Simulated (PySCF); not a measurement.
Gas-phase reaction: WCl6 + 2 O → WO2Cl2 + 4 Cl

Computed with PySCF and rigid-rotor harmonic-oscillator thermochemistry at 1 bar. † marks an energy on the PBE0/def2-TZVP geometry and frequencies. Open shells (unrestricted): O (multiplicity 3), Cl (multiplicity 2); the rest are closed-shell singlets. Spin-orbit splitting is ignored; it lowers the true energy and changes the entropy of O, Cl. B3LYP is the form with VWN-RPA correlation. W: scalar-relativistic def2 core potential, no spin-orbit coupling.

r2SCAN/def2-TZVP† gives ΔH°(298 K) = -94 kJ.

What do B3LYP/def2-TZVP†, HF/def2-TZVP†, PBE0/def2-SVP† give?

B3LYP/def2-TZVP†: -185 kJ; HF/def2-TZVP†: -87 kJ; PBE0/def2-SVP†: -106 kJ. For scale, ΔH°(298 K) is -94 kJ at this level, -130 kJ at ωB97M-V/def2-TZVP†, and runs from -402 to -80 kJ over the 17 levels computed.
